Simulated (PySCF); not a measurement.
H₂I₂Si, SMILES I[SiH2]I (connectivity only; charge and spin as stated), charge -1, multiplicity 2.

The structure is a stationary point at PBE-D3(BJ)/def2-SVPD. The multiplicity is an assumed one; other spin states were not compared. The isomer is the one that the SMILES or the coordinates give; other isomers of the formula were not compared. The def2 effective core potentials stand for the cores of I; spin–orbit coupling is left out.

All values below come from PBE-D3(BJ)/def2-SVPD (PySCF 2.14.0).

Frequencies are harmonic and unscaled.

```tsv
mode	ν (cm⁻¹)	IR (km/mol)	moving atoms (share of kinetic energy)
1	72	0.2	I 65 %, Si 32 %
2	134	0.0	Si 50 %, I 46 %
3	166	0.1	H 57 %, Si 40 %
4	225	217.5	Si 85 %, I 11 %
5	661	0.0	H 100 %
6	708	278.5	H 95 %
7	853	38.6	H 95 %
8	2052	70.3	H 98 %
9	2086	107.8	H 96 %
```
